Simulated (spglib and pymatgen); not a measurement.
# ErSbO$_{4}$: one structure

Space group P-1 (No. 2); a = 5.2974 Å, b = 7.4306 Å, c = 7.5466 Å, α = 81.38°, β = 88.07°, γ = 89.65°

```csv
atom,site,symmetry,x,y,z
Er,2i,1,0.7359,0.6141,0.1326
Er,2i,1,0.7856,0.1097,0.1556
Sb,2i,1,0.2380,0.8059,0.3360
Sb,2i,1,0.2756,0.3087,0.3360
O,2i,1,0.0890,0.3109,0.5662
O,2i,1,0.3931,0.5612,0.3270
O,2i,1,0.1254,0.0623,0.3308
O,2i,1,0.5995,0.1938,0.4311
O,2i,1,0.0387,0.8262,0.1131
O,2i,1,0.4913,0.3235,0.1104
O,2i,1,0.4678,0.1197,0.8150
O,2i,1,0.0064,0.3837,0.1695
```

Problem. List the spots of the zero-order Laue zone for the beam along [100].

Solution. one of each Friedel pair, out to 0.54 1/Å (kinematic intensities, thin crystal, no double diffraction; above 0.5 % of the strongest):

| hkl | g (1/Å) | d (Å) | I (%) |
|---|---|---|---|
| 001 | 0.134 | 7.457 | 3.0 |
| 002 | 0.268 | 3.729 | 36 |
| 020 | 0.272 | 3.673 | 27 |
| 021 | 0.285 | 3.510 | 5.7 |
| 0 1 -2 | 0.318 | 3.140 | 1.1 |
| 0 2 -1 | 0.321 | 3.115 | 18 |
| 022 | 0.352 | 2.838 | 33 |
| 003 | 0.402 | 2.486 | 0.7 |
| 0 2 -2 | 0.410 | 2.440 | 34 |
| 0 1 -3 | 0.444 | 2.254 | 1.0 |
| 023 | 0.451 | 2.219 | 30 |
| 0 2 -3 | 0.518 | 1.929 | 0.9 |
| 033 | 0.529 | 1.892 | 0.7 |
| 014 | 0.533 | 1.875 | 1.7 |
| 004 | 0.536 | 1.864 | 73 |
| 041 | 0.541 | 1.849 | 100 |

Structure: Materials Project mp-1213308, relaxed with DFT. Worked out with spglib and pymatgen to 0.01 Å.
